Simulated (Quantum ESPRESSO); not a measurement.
# BP: field gradients at the nuclei

```xyz
4
Lattice="3.1883 0.0000 0.0000 -1.5942 2.7612 0.0000 0.0000 0.0000 5.2901" Properties=species:S:1:pos:R:3 pbc="T T T"
B      1.5942     0.9204     2.6472
B      0.0000     1.8408     0.0022
P      1.5942     0.9204     4.6266
P      0.0000     1.8408     1.9816
```
The cell comes from the Materials Project (a computed structure). It is BP in P6₃mc; whether this form has been observed was not checked. Stability against distortions was not tested.

Principal values are ordered |Vxx| ≤ |Vyy| ≤ |Vzz|, η = (Vxx − Vyy)/Vzz, and C_Q = eQVzz/h is given by its size. Cores are frozen. P had no test against all-electron runs.

Quadrupole moments taken as inputs (sizes, barn, from the tables of PySCF and pymatgen): ¹¹B 0.0406.

Question: What do the calculations give at each independent site (field gradients by PBE PAW (JTH datasets; density from pw.x of a modified build of Quantum ESPRESSO, gradients reconstructed from it by a script), 20 Ha, k-mesh 8×8×4 through Γ)?

Answer: 
```tsv
site	site symmetry	Vzz (10²¹ V/m²)	η_Q	∣C_Q∣ (MHz)
B (atoms 1, 2)	3m	under 0.2	–	under 0.19 (¹¹B)
P (atoms 3, 4)	3m	0.58	0.00	–
```
